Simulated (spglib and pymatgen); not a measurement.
**Pr(SiPd)$_{2}$ structure problem**

The cell below is in an arbitrary setting: basis, origin, orientation and order of atoms are not standard.

```yaml
crystal:
  lattice:
    - [-4.70283, -5.19151, 4.54520]
    - [3.10096, 1.26896, -4.74513]
    - [8.70368, 1.35245, -6.27651]
  atoms:
    - { symbol: Pd, position: [0.80967, 0.19811, 0.17296] }
    - { symbol: Pd, position: [0.30967, 0.69811, 0.67296] }
    - { symbol: Pr, position: [0.05967, 0.44811, 0.92296] }
    - { symbol: Si, position: [0.67970, 0.06814, 0.54299] }
    - { symbol: Si, position: [0.43964, 0.82808, 0.30293] }
```

Task: What is the symmetry of this crystal? Give space group, standard cell and sites.

Result: Tetragonal, point group 4/mmm, Pearson symbol tI10; the primitive cell holds 5 atoms. Sites, in one of the equivalent choices of origin:

Space group I4/mmm (No. 139); a = b = 4.2417 Å, c = 9.9491 Å, α = β = γ = 90.00°

```tsv
atom	site	symmetry	x	y	z
Pr	2a	4/mmm	0.0000	0.0000	0.0000
Si	4e	4mm	0.0000	0.0000	0.3800
Pd	4d	-4m2	0.0000	0.5000	0.2500
```

Structure: Materials Project mp-3278, relaxed with DFT. By spglib and pymatgen, symprec 0.01 Å.
